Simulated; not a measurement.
# KVF3: electronic free energy of the static lattice less the lowest against volume, fitted and tested on a withheld row

System: KVF3, 2 K, 2 V and 6 F in the cell, space group Pm-3m. From the study “KVF3: exchange against strain, a fit and a prediction”.

Method: PBEsol with U = 3.2 eV on V d; plane-wave spin-polarised DFT, collinear, PAW, exchange couplings from one run's states; PAW set soft_1. Settings shared by all rows: cutoff 420 eV, 4×8×8 k-mesh, Fermi-Dirac occupations, smearing width 0.05 eV, search for lower states off, 4×8×8 mesh for the sums, bands up to c86, PAW set soft 1, starting moments 0 0 2.2 -2.2 0 0 0 0 0 0 μB.

Each row is one run; the cell is scaled evenly and the fractional positions agree within 0.0002.

Results; the value marked ? is withheld (times on 4 threads of Arm Neoverse V2, shared host):

| volume (Å³/atom) | electronic free energy of the static lattice less the lowest (meV/atom) | time |
| --- | --- | --- |
| 12.474 | 57.05 | 3.2 min |
| 13.27 | 14.02 | 3.1 min |
| 13.68 | 3.73 | 3.2 min |
| 14.099 | 0.00 | 3.6 min |
| 14.526 | ? | 3.4 min |
| 14.962 | 9.38 | 3.5 min |
| 15.86 | 37.52 | 3.7 min |

**Question.** What electronic free energy of the static lattice less the lowest should the row at volume = 14.526 Å³/atom hold? Fit a suitable law to the other rows.

**Law.** Energy against volume follows the Birch–Murnaghan form, which is a polynomial in the Eulerian strain: third order, a cubic in t = (V/14.099)^(−2/3) − 1. In symbols, E = c0 + c1 t + c2 t² + c3 t³, with electronic free energy of the static lattice less the lowest in meV/atom.

**Fit.** Least squares on 6 rows gives c0 = -0.0032067, c1 = 36.623, c2 = 7253.29 and c3 = 2368.51.

```csv
volume (Å³/atom),t,computed,fit,computed − fit
12.474,0.085063,57.05,57.053,-0.003
13.27,0.041226,14.02,14.000,0.020
13.68,0.020316,3.73,3.754,-0.024
14.099,0,0.00,-0.003,0.003
14.962,-0.038832,9.38,9.374,0.006
15.86,-0.075465,37.52,37.522,-0.002
```

The slope vanishes at t = -0.002528, so the minimum lies at V = 14.099 × (1 + t)^(−3/2) = 14.15 Å³/atom. There B = V d²E/dV² = (4/9)(1 + t)² (d²E/dt²) / V = 72.4 GPa.

**Prediction.** At volume = 14.526 Å³/atom, t = -0.019694, so the law predicts 2.071 meV/atom. The computed value is 2.05 meV/atom, 0.021 below the prediction. The row lies between fitted rows, so this is an interpolation. The miss is 1.6 times the rms residual of the fit, 0.013.

[Logs and program files are shortened in this print: banners, set-up blocks, solver, clock and traceback lines can be left out without a mark of their own.]

[Logs are printed without paths, hosts, clocks, repeated set-up lines and the standing remarks that a program may print on its own settings, such as how far it seeks lower states.]

[Hosts, paths, dates, database ids (printed as entryN), source tags and the programs' standing remarks are cut or masked in the printed files.]

[Where a cell is said to come from a database of computed structures, the database is the Materials Project.]
